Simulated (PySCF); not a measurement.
Gas-phase reaction: 3 InCH₃ + C₃H₆ (cyclic) → 3 InH₃ + C₆H₆

Method: PySCF energies (xtb for GFN2) plus ideal-gas RRHO corrections (1 bar). † marks an energy on the PBE0/def2-TZVP geometry and frequencies; other levels use their own. CCSD(T) freezes the core. All species are closed-shell singlets. B3LYP is the form with VWN-RPA correlation. In: scalar-relativistic def2 core potential, no spin-orbit coupling. InCH₃, InH₃: computed as isolated molecules; such fragments, hydroxides, amides, oligomers or adducts are transient or little studied in the gas. CCSD(T) isn't extrapolated to the basis-set limit. The harmonic model lacks anharmonicity and excited electronic states, which grow with temperature; levels with a mode under 35 cm⁻¹ are left out.

ΔH° and ΔS° at 298 K: B3LYP/def2-TZVP† 169 kJ, -59 J/K; CCSD(T)/def2-SVP† 120 kJ, -59 J/K; GFN2-xTB 183 kJ, -65 J/K.

Task: With the heat capacities included, give log10 K (1 bar) at 500, 600, 800, 1200, 2500 K from B3LYP/def2-TZVP†, CCSD(T)/def2-SVP†, GFN2-xTB.

Result: 
```
T (K)  B3LYP/def2-TZVP†  CCSD(T)/def2-SVP†  GFN2-xTB
-----  ----------------  -----------------  --------
500               -20.6              -15.6     -22.4
600               -17.6              -13.4     -19.1
800               -13.8              -10.6     -14.8
1200               -9.7               -7.6     -10.3
2500               -5.1               -4.1      -5.1
```
